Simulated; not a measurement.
composition Al7Si, cell Al56Si8, brought to this temperature after a much hotter stage, held near 2 GPa [in the run: it was liquid; mean temperature 1072 K (target 1060 K); density 2.40 g/cm³; mean pressure 1.4 GPa against a target of 2; one k-point, which a denser mesh shifts by -0.1 GPa in pressure and 0.10 eV/Å in forces]. The atoms began on random sites, so units and networks may differ from a laboratory melt's. Bonds are counted up to Al-Al 3.90 Å, Al-Si 3.42 Å, Si-Si 3.18 Å.

### Question
What distribution of Al-Al-Si angles does PBE give?

### Answer
mean 95°, standard deviation 35°.
```
angle (°)  p (1/°)
---------  -------
1.5         0.0000
4.5         0.0000
7.5         0.0000
10.5        0.0000
13.5        0.0000
16.5        0.0000
19.5        0.0000
22.5        0.0000
25.5        0.0000
28.5        0.0000
31.5        0.0000
34.5        0.0001
37.5        0.0009
40.5        0.0031
43.5        0.0062
46.5        0.0099
49.5        0.0132
52.5        0.0149
55.5        0.0143
58.5        0.0127
61.5        0.0103
64.5        0.0085
67.5        0.0074
70.5        0.0067
73.5        0.0068
76.5        0.0069
79.5        0.0070
82.5        0.0075
85.5        0.0079
88.5        0.0084
91.5        0.0091
94.5        0.0095
97.5        0.0096
100.5       0.0097
103.5       0.0101
106.5       0.0096
109.5       0.0094
112.5       0.0092
115.5       0.0087
118.5       0.0083
121.5       0.0081
124.5       0.0073
127.5       0.0071
130.5       0.0064
133.5       0.0066
136.5       0.0061
139.5       0.0059
142.5       0.0055
145.5       0.0053
148.5       0.0049
151.5       0.0043
154.5       0.0039
157.5       0.0035
160.5       0.0034
163.5       0.0027
166.5       0.0023
169.5       0.0017
172.5       0.0013
175.5       0.0008
178.5       0.0003
```
